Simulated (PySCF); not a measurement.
Gas-phase reaction: HgCl₂ → Hg + Cl₂

Energies from PySCF, thermal terms from the rigid-rotor harmonic-oscillator model, ideal gas at 1 bar. † marks an energy on the PBE0/def2-TZVP geometry and frequencies. MP2 freezes the core. All species are closed-shell singlets. Hg: scalar-relativistic def2 core potential, no spin-orbit coupling. MP2 isn't extrapolated to the basis-set limit.

MP2/def2-SVP† gives ΔH°(298 K) = 168 kJ.

Question: What do MP2/def2-TZVPP†, PBE0/def2-SVP†, M06-2X/def2-TZVP† give?

Answer: MP2/def2-TZVPP†: 189 kJ; PBE0/def2-SVP†: 198 kJ; M06-2X/def2-TZVP†: 192 kJ. For scale, ΔH°(298 K) is 168 kJ at this level, 217 kJ at ωB97M-V/def2-TZVP†, and runs from 153 to 224 kJ over the 17 levels computed.
